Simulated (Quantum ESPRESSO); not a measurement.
# AlN/SiC(110) interfaces, stepped through the in-plane cubic lattice constant, part 4 of 10

What law, if any, do the results for AlN/SiC(110) interfaces follow against the in-plane cubic lattice constant?

Quantum ESPRESSO 7.5; plane-wave DFT, LDA, GBRV ultrasoft pseudopotentials.

So far. Step 2 (Relaxing cell and ions, 4.261 Å):  The last row is no step: it is a fresh SCF in the final cell with a new plane-wave basis, -0 meV from the row before. Step 5 (Variable-cell relaxation, 4.261 Å):  The last row is no step: it is a fresh SCF in the final cell with a new plane-wave basis, -0 meV from the row before.

The structure was built from a prototype and need not be the compound's stable phase.

### 6. Self-consistent run, 4.261 Å

m0.bulk.in reads:

```
&control
  prefix = 'm0.bulk'
  outdir = './out'
  pseudo_dir = './pseudo'
  calculation = 'scf'
  tprnfor = .true.
/
&system
  ibrav = 0
  nat = 4
  ntyp = 2
  ecutwfc = 40
  ecutrho = 200
  occupations = 'smearing'
  smearing = 'fd'
  degauss = 0.002
  nbnd = 12
/
&electrons
  conv_thr = 1e-09
  mixing_beta = 0.4
  electron_maxstep = 120
/
ATOMIC_SPECIES
  Si  28.0850  si_lda_v1.uspp.F.UPF
  C   12.0110  c_lda_v1.2.uspp.F.UPF
CELL_PARAMETERS angstrom
  4.26100000000000 0.00000000000000 0.00000000000000
  0.00000000000000 3.01298199500000 0.00000000000000
  0.00000000000000 0.00000000000000 3.08083081000000
ATOMIC_POSITIONS crystal
  Si  -0.001240177400 0.000000000000 0.000000000000
  C   0.251240198700 0.500000000000 0.000000000000
  Si  0.498759798800 0.500000000000 0.500000000000
  C   0.751240179900 0.000000000000 0.500000000000
K_POINTS automatic
  6 8 8 0 0 0
```

Launch:

```bash
> OMP_NUM_THREADS=1 mpirun -n 4 pw.x -nk 4 -in m0.bulk.in > m0.bulk.out
```

The program printed:

```text
[banner, memory and clock lines left out]
Program PWSCF v.7.5 starts
[citation notice left out]

[...]
Message from routine setup:
[...]
bravais-lattice index     =            0
     lattice parameter (alat)  =       8.0521  a.u.
     unit-cell volume          =     266.9147 (a.u.)^3
     number of atoms/cell      =            4
     number of atomic types    =            2
     number of electrons       =        16.00
     number of Kohn-Sham states=           12
     kinetic-energy cutoff     =      40.0000  Ry
     charge density cutoff     =     200.0000  Ry
     scf convergence threshold =      1.0E-09
     mixing beta               =       0.4000
     number of iterations used =            8  plain     mixing
     Exchange-correlation= SLA  PZ   NOGX NOGC
                           (   1   1   0   0   0   0   0)

[...]
PseudoPot. # 1 for Si read from file:
     ./pseudo/si_lda_v1.uspp.F.UPF
     Pseudo is Ultrasoft + core correction, Zval =  4.0
     Generated by new atomic code, or converted to UPF format
     Using radial grid of  899 points,  6 beta functions with:
                l(1) =   0
                l(2) =   0
                l(3) =   1
                l(4) =   1
                l(5) =   2
                l(6) =   2
     Q(r) pseudized with  8 coefficients,  rinner =    0.900   0.900   0.900
                                                       0.900   0.900

     PseudoPot. # 2 for C  read from file:
     ./pseudo/c_lda_v1.2.uspp.F.UPF
     Pseudo is Ultrasoft + core correction, Zval =  4.0
     Generated by new atomic code, or converted to UPF format
     Using radial grid of  721 points,  4 beta functions with:
                l(1) =   0
                l(2) =   0
                l(3) =   1
                l(4) =   1
     Q(r) pseudized with  8 coefficients,  rinner =    1.100   1.100   1.100

     atomic species   valence    mass     pseudopotential
     Si                4.00    28.08500     Si( 1.00)
     C                 4.00    12.01100     C ( 1.00)

      4 Sym. Ops. (no inversion) found

[...]
number of k points=   100  Fermi-Dirac smearing, width (Ry)=  0.0020

     Number of k-points >= 100: set verbosity='high' to print them.

     Dense  grid:    12755 G-vectors     FFT dimensions: (  40,  25,  27)

     Smooth grid:     9089 G-vectors     FFT dimensions: (  36,  24,  24)

     Initial potential from superposition of free atoms

     starting charge      15.9987, renormalised to      16.0000
     Starting wfcs are   16 randomized atomic wfcs

     per-process dynamical memory:    20.7 Mb

     Self-consistent Calculation

     iteration #  1     ecut=    40.00 Ry     beta= 0.40
     Davidson diagonalization with overlap
     ethr =  1.00E-02,  avg # of iterations =  3.5

     total energy              =     -42.24779384 Ry
     estimated scf accuracy    <       0.95300291 Ry

     iteration #  2     ecut=    40.00 Ry     beta= 0.40
[...]
total energy              =     -42.39432499 Ry
     estimated scf accuracy    <       0.03110263 Ry

     iteration #  3     ecut=    40.00 Ry     beta= 0.40
[...]
total energy              =     -42.39688169 Ry
     estimated scf accuracy    <       0.00816529 Ry

     iteration #  4     ecut=    40.00 Ry     beta= 0.40
[...]
total energy              =     -42.39772283 Ry
     estimated scf accuracy    <       0.00081749 Ry

     iteration #  5     ecut=    40.00 Ry     beta= 0.40
[...]
total energy              =     -42.39761503 Ry
     estimated scf accuracy    <       0.00037881 Ry

     iteration #  6     ecut=    40.00 Ry     beta= 0.40
[...]
total energy              =     -42.39770615 Ry
     estimated scf accuracy    <       0.00000241 Ry

     iteration #  7     ecut=    40.00 Ry     beta= 0.40
[...]
total energy              =     -42.39771009 Ry
     estimated scf accuracy    <       0.00000981 Ry

     iteration #  8     ecut=    40.00 Ry     beta= 0.40
[...]
total energy              =     -42.39771153 Ry
     estimated scf accuracy    <       0.00000020 Ry

     iteration #  9     ecut=    40.00 Ry     beta= 0.40
[...]
total energy              =     -42.39771158 Ry
     estimated scf accuracy    <          8.0E-09 Ry

     iteration # 10     ecut=    40.00 Ry     beta= 0.40
[...]
total energy              =     -42.39771158 Ry
     estimated scf accuracy    <          3.7E-09 Ry

     iteration # 11     ecut=    40.00 Ry     beta= 0.40
[...]
End of self-consistent calculation

     Number of k-points >= 100: set verbosity='high' to print the bands.

     the Fermi energy is    10.3889 ev

!    total energy              =     -42.39771158 Ry
     estimated scf accuracy    <          7.2E-11 Ry
     smearing contrib. (-TS)   =      -0.00000000 Ry
     internal energy E=F+TS    =     -42.39771158 Ry

     The total energy is F=E-TS. E is the sum of the following terms:
     one-electron contribution =      11.89219944 Ry
     hartree contribution      =       4.56259299 Ry
     xc contribution           =     -16.35289912 Ry
     ewald contribution        =     -42.49960488 Ry

     convergence has been achieved in  11 iterations

     Forces acting on atoms (cartesian axes, Ry/au):

     atom    1 type  1   force =    -0.00024770    0.00000000    0.00000000
     atom    2 type  2   force =     0.00024622    0.00000000    0.00000000
     atom    3 type  1   force =    -0.00024585    0.00000000    0.00000000
     atom    4 type  2   force =     0.00024732    0.00000000    0.00000000

     Total force =     0.000494     Total SCF correction =     0.000001

[...]
```

Run time: 7.7 s. Hardware: 4 MPI ranks of Intel Xeon at 2.70GHz, shared host; peak memory 0.28 GiB; 29 s of CPU time.

Numbers from this step:

| Item | Value |
| --- | --- |
| free energy | -576.8503 eV |
| Fermi energy | 10.39 eV |
| valence top, on the run's zero | 9.889 eV |
| conduction bottom, on the run's zero | 10.98 eV |
| gap by band count | 1.088 eV |

### 7. Potential by pp.x, 4.261 Å

m0.bulk.pot.in reads:

```
&inputpp
  prefix = 'm0.bulk'
  outdir = './out'
  filplot = 'm0.bulk.pot.dat'
  plot_num = 11
/
```

Launch:

```bash
> OMP_NUM_THREADS=1 mpirun -n 4 pp.x -in m0.bulk.pot.in > m0.bulk.pot.out
```

The program printed:

```text
[banner, memory and clock lines left out]
Program POST-PROC v.7.5 starts

          URL

     ./out/m0.bulk.save/

     IMPORTANT: XC functional enforced from input :
     Exchange-correlation= PZ
                           (   1   1   0   0   0   0   0)
     Any further DFT definition will be discarded
     Please, verify this is what you really want

     Calling punch_plot, plot_num =  11
     Writing data to file  m0.bulk.pot.dat
     Message from routine chdens:
     namelist plot not found or invalid, exiting
```

Wall time 1.4 s (4 MPI ranks); peak memory 0.09 GiB; 3.5 s of CPU time.

Electrostatic potential energy of an electron; zero at the highest filled level of the SCF mesh. Table of potential energy, planar mean by z:

```tsv
z (Å)	potential energy, planar mean (eV)
0.00	-13.0
0.11	-12.4
0.23	-10.9
0.46	-6.45
0.57	-4.55
0.68	-3.40
0.80	-3.16
1.03	-5.43
1.14	-7.57
1.26	-9.84
1.37	-11.7
1.60	-12.8
1.71	-11.7
1.83	-9.84
1.94	-7.57
2.17	-3.87
2.28	-3.16
2.40	-3.40
2.51	-4.55
2.74	-8.72
2.85	-10.9
2.97	-12.4
```

(Continued in part 5 of 10.)

[Logs are printed without paths, hosts, clocks, repeated set-up lines and the standing remarks that a program may print on its own settings, such as how far it seeks lower states.]

[Hosts, paths, dates, database ids (printed as entryN), source tags and the programs' standing remarks are cut or masked in the printed files.]

[Maps of the electrostatic potential energy from the unnamed code leave out the sawtooth potential of an applied field or a dipole correction, so their vacuum need not be flat; planar profiles and work functions include it.]
